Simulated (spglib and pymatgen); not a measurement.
## Sc₆Si₇Ni₁₆ structure problem

```cif
data_Ni16Sc6Si7
_chemical_formula_sum 'Sc6 Si7 Ni16'
_space_group_name_H-M_alt 'P 1'
_space_group_IT_number 1
_cell_length_a 8.02643
_cell_length_b 8.02643
_cell_length_c 8.02643
_cell_angle_alpha 60.000
_cell_angle_beta 60.000
_cell_angle_gamma 60.000
loop_
_space_group_symop_operation_xyz
  'x, y, z'
loop_
_atom_site_label
_atom_site_type_symbol
_atom_site_fract_x
_atom_site_fract_y
_atom_site_fract_z
_atom_site_occupancy
Sc1 Sc 0.20850 0.20850 0.79150 1
Sc2 Sc 0.79150 0.79150 0.20850 1
Sc3 Sc 0.79150 0.20850 0.20850 1
Sc4 Sc 0.20850 0.79150 0.79150 1
Sc5 Sc 0.20850 0.79150 0.20850 1
Sc6 Sc 0.79150 0.20850 0.79150 1
Si1 Si 0.50000 0.50000 0.50000 1
Si2 Si 0.50000 0.50000 0.00000 1
Si3 Si 0.00000 0.00000 0.50000 1
Si4 Si 0.00000 0.50000 0.50000 1
Si5 Si 0.50000 0.00000 0.00000 1
Si6 Si 0.50000 0.00000 0.50000 1
Si7 Si 0.00000 0.50000 0.00000 1
Ni1 Ni 0.38054 0.38054 0.85838 1
Ni2 Ni 0.61946 0.61946 0.14162 1
Ni3 Ni 0.61946 0.14162 0.61946 1
Ni4 Ni 0.38054 0.85838 0.38054 1
Ni5 Ni 0.38054 0.38054 0.38054 1
Ni6 Ni 0.61946 0.61946 0.61946 1
Ni7 Ni 0.14162 0.61946 0.61946 1
Ni8 Ni 0.85838 0.38054 0.38054 1
Ni9 Ni 0.16948 0.16948 0.49156 1
Ni10 Ni 0.83052 0.83052 0.50844 1
Ni11 Ni 0.83052 0.50844 0.83052 1
Ni12 Ni 0.16948 0.49156 0.16948 1
Ni13 Ni 0.16948 0.16948 0.16948 1
Ni14 Ni 0.83052 0.83052 0.83052 1
Ni15 Ni 0.50844 0.83052 0.83052 1
Ni16 Ni 0.49156 0.16948 0.16948 1
```

Q: Determine the space group and list the independent atoms.

A: Cubic, point group m-3m, Pearson symbol cF116; the primitive cell holds 29 atoms. Sites, in one of the equivalent choices of origin:

Space group Fm-3m (No. 225); a = 11.3511 Å, b = 11.3511 Å, c = 11.3511 Å, α = 90.00°, β = 90.00°, γ = 90.00°

| atom | site | symmetry | x | y | z |
|---|---|---|---|---|---|
| Sc | 24e | 4m.m | 0.0000 | 0.0000 | 0.2085 |
| Si | 4b | m-3m | 0.5000 | 0.5000 | 0.5000 |
| Si | 24d | m.mm | 0.0000 | 0.2500 | 0.2500 |
| Ni | 32f | .3m | 0.3805 | 0.3805 | 0.3805 |
| Ni | 32f | .3m | 0.1695 | 0.1695 | 0.1695 |

Coordinates from mp-5382 of the Materials Project (computed, not measured). Worked out with spglib and pymatgen to 0.01 Å.
